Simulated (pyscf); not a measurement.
Optimised with ωB97X-D3(BJ)/def2-SVP in PySCF.

Question: What is the homolytic dissociation enthalpy (298 K, ωB97M-D3(BJ)/def2-TZVP) of the N–Y bond of H₃C–N(CH₃)–Y(NH₂)–NH₂, to H₃C–N•–CH₃ + [H₂N–Y–NH₂]•?

Answer: N–Y to H₃C–N•–CH₃ + [H₂N–Y–NH₂]•: 82.4 kcal/mol. The 7 functionals that were run give +76.6 (r²SCAN) to +84.3 kcal/mol (ωB97X-D3(BJ)/def2-TZVP). The radicals are drawn with the spin at the cut bond; how far it spreads was not checked. H₃C–N•–CH₃ lies 10.2 kcal/mol over its isomer H₃C–CH•–NH₂ (electronic energy, ωB97M-D3(BJ)/def2-TZVP). Other isomers of [H₂N–Y–NH₂]• were not searched in full and may lie lower. Open-shell species with a d-block atom are single-reference here; other states, and whether the spin sits on metal or ligand, were not checked. Elements past Kr carry the def2 core potentials, without spin-orbit coupling.
